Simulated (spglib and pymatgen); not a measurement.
```
NaCuSO4F
1.0
    3.59689    -4.28603     0.00000
    3.59689     4.28603     0.00000
   -2.32155     0.00000     6.55635
Na Cu S O F
2 2 2 8 2
Direct
  0.34972   0.65028   0.25000
  0.65028   0.34972   0.75000
  0.00000   0.00000   0.00000
  0.00000   0.00000   0.50000
  0.69645   0.30355   0.25000
  0.30355   0.69645   0.75000
  0.90159   0.30271   0.13859
  0.09841   0.69729   0.86141
  0.69729   0.09841   0.36141
  0.30271   0.90159   0.63859
  0.44994   0.25434   0.10254
  0.55006   0.74566   0.89746
  0.74566   0.55006   0.39746
  0.25434   0.44994   0.60254
  0.09325   0.90675   0.25000
  0.90675   0.09325   0.75000
```

**Question.** Give the reciprocal lattice vectors (with 2π) and the volume of the Brillouin zone.

**Answer.** rows in 1/Å:
```
 0.8734  -0.7330   0.3093
 0.8734   0.7330   0.3093
 0.0000   0.0000   0.9583
```

Zone volume 1.227 Å⁻³.

**Question.** How many irreducible k-points remain of a Γ-centred 6×6×5 mesh, with time reversal?

**Answer.** 55 of 180.

Coordinates from mp-1189612 of the Materials Project (computed, not measured). Analysis: spglib and pymatgen, 0.01 Å.
